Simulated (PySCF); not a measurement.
Gas-phase reaction: Si2H5 + SiHF2 = 2 F + c-Si3H6

Computed with PySCF (xtb for GFN2) and rigid-rotor harmonic-oscillator thermochemistry at 1 bar. † marks an energy on the PBE0/def2-TZVP geometry and frequencies; other levels use their own. MP2 freezes the core. 6-31G* has spherical d functions here. Open shells (unrestricted): Si2H5 (multiplicity 2), SiHF2 (multiplicity 2), F (multiplicity 2, electronic degeneracy 6); the rest are closed-shell singlets. GFN2 has no spin-polarisation term. Spin-orbit splitting is ignored; it lowers the true energy and changes the entropy of F. B3LYP is the form with VWN-RPA correlation. Si2H5, SiHF2, c-Si3H6: computed as isolated molecules; such fragments, hydroxides, amides, oligomers or adducts are transient or little studied in the gas. MP2 isn't extrapolated to the basis-set limit; its ΔH°(298 K) is 751.0 kJ in def2-SVP and 820.0 kJ in def2-TZVPP. The harmonic model lacks anharmonicity and excited electronic states, which grow with temperature; levels with a mode under 35 cm⁻¹ are left out. Internal rotation in Si2H5 is treated as a harmonic vibration of one conformer, which makes the entropy rough.

```csv
level,"ΔE electronic, kJ","ΔH°(298 K), kJ","ΔS°(298 K), J/K","ΔG°(1200 K), kJ"
B3LYP/6-31G*,765,761,62,674
BLYP/def2-TZVP†,808,804,65,713
GFN2-xTB,835,829,68,735
HF/6-31G*,602,597,58,514
HF/def2-TZVP†,641,636,65,546
M06-2X/def2-TZVP†,799,794,65,704
MP2/def2-TZVPP†,824,820,65,730
PBE0/def2-SVP†,711,707,65,617
PBE0/def2-TZVP,751,747,65,657
ωB97X-V/def2-TZVP†,761,756,65,666
```
ΔH° is lowest at HF/6-31G* and highest at GFN2-xTB. No reference value is set beside these.
